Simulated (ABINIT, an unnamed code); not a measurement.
An ABINIT input for a self-consistent single point of NaLiICl (P1, 4 atoms in the cell) (DFT, LDA (PW92), plane waves, PAW (JTH v2.0 LDA PAW)):

```
# NaLiICl, JTH v2.0 LDA PAW
pp_dirpath "./"
pseudos "Na.LDA_PW-JTH.xml, Li.LDA_PW-JTH.xml, I.LDA_PW-JTH.xml, Cl.LDA_PW-JTH.xml"
acell 4.0098070000 4.0098070000 6.0910330000 Angstrom
rprim
         1.0000000000    0.0000000000    0.0000000000
         0.0000000000    1.0000000000    0.0000000000
         0.0000000000    0.0000000000    1.0000000000
natom 4
ntypat 4
znucl 11 3 53 17
typat 1 2 3 4
xcart
         3.7382603680    3.6375107651    5.8840393336
         0.0133438666    0.1396294324   11.4676691503
         3.7643343289    3.6327445572   11.4504726364
         0.0614984790    0.1675522879    5.7289714379
ecut 30
pawecutdg 60
pawxcdev 0
ixc 7
occopt 3
tsmear 0.00036749
nband 18
kptopt 1
ngkpt 4 4 3
nshiftk 1
shiftk 0 0 0
nstep 100
tolvrs 1.0e-11
prtwf 0
prtden 0
```

Give the unnamed-code input for the same structure, mesh, smearing and functional.

This is the input that was run; spellings and numerical settings could be chosen otherwise.

Input for the unnamed code:
```yaml
# NaLiICl
crystal:
  lattice:
    - [4.009807, 0.000000, 0.000000]
    - [0.000000, 4.009807, 0.000000]
    - [0.000000, 0.000000, 6.091033]
  atoms:
    - { symbol: Na, position_ang: [1.978202, 1.924888, 3.113700] }
    - { symbol: Li, position_ang: [0.007061, 0.073889, -0.022604] }
    - { symbol: I, position_ang: [1.992000, 1.922366, -0.031704] }
    - { symbol: Cl, position_ang: [0.032544, 0.088665, 3.031641] }
basis:
  ecutwfc: 420.0
kpoints:
  mp_grid: { grid: [4, 4, 3] }
hamiltonian:
  xc: lda
  pseudopotentials: { paw: { folder: ./paw }, kind: paw }
scf:
  occupations: { method: fermi_dirac, width: 0.01 }
output:
  forces: true
  eigenvalues: true
  stress: true
```

Basis, cutoffs, solver keys and any potentials are the target program's own. This input uses DFT, LDA (PW92), plane waves, PAW files made with PBE. LDA parametrisations can differ slightly between programs.

The starting cell comes from a database of computed structures (which also holds hypothetical and non-ambient phases and stackings), without a prior relaxation at this level. Its atoms were displaced at random from the sites of space group no. 123. For this run, on top of that: lattice scaled by 0.98.
